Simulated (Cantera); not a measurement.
Predominance diagram of Li at 1700 K against the partial pressures of O₂ and F₂ (log10, bar). Source: NASA polynomial tables (part measured, part estimated), evaluated in Cantera. Candidates: Li(l), LiF(l), Li₂O(s). Only these pure phases compete in this equilibrium. Not in the tables: the peroxide.

Q: Which phase is stable at these pairs, and which metal-bearing vapour leads over it? (0, -2.3); (-17.2, -25); (-0.9, -20.5); (-5.4, -4.5); (-6.3, -15.9); (-13.6, -11.4); (-9, -2.3)

A: 
| log p(O₂) | log p(F₂) | phase | chief vapour | log p (bar) |
|---|---|---|---|---|
| 0 | -2.3 | LiF(l) | LiF | -1.1 |
| -17.2 | -25 | LiF(l) | LiF | -1.1 |
| -0.9 | -20.5 | Li₂O(s) | LiF | -2.4 |
| -5.4 | -4.5 | LiF(l) | LiF | -1.1 |
| -6.3 | -15.9 | LiF(l) | LiF | -1.1 |
| -13.6 | -11.4 | LiF(l) | LiF | -1.1 |
| -9 | -2.3 | LiF(l) | LiF | -1.1 |
